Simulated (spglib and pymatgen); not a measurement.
## PdF$_{3}$ in R-3c

Space group R-3c, hexagonal axes (No. 167); a = 5.0125 Å, b = 5.0125 Å, c = 14.1180 Å, α = 90.00°, β = 90.00°, γ = 120.00°

```tsv
atom	site	symmetry	x	y	z
Pd	6b	-3.	0.0000	0.0000	0.0000
F	18e	.2	0.3476	0.3476	0.7500
```

Question: Do the factor-group analysis of the Γ-point phonons.

Answer: Point group -3m, 8 atoms in the primitive cell, 24 modes. Γ = A1g + 2A2g + 3Eg + 2A1u + 3A2u + 5Eu. Acoustic: A2u + Eu. IR active: 2A2u + 4Eu. Raman active: A1g + 3Eg. Silent: 2A2g + 2A1u. (Labels as in phonopy's character tables, standard setting.)

Structure: Materials Project mp-13679, relaxed with DFT. By spglib and pymatgen, symprec 0.01 Å.
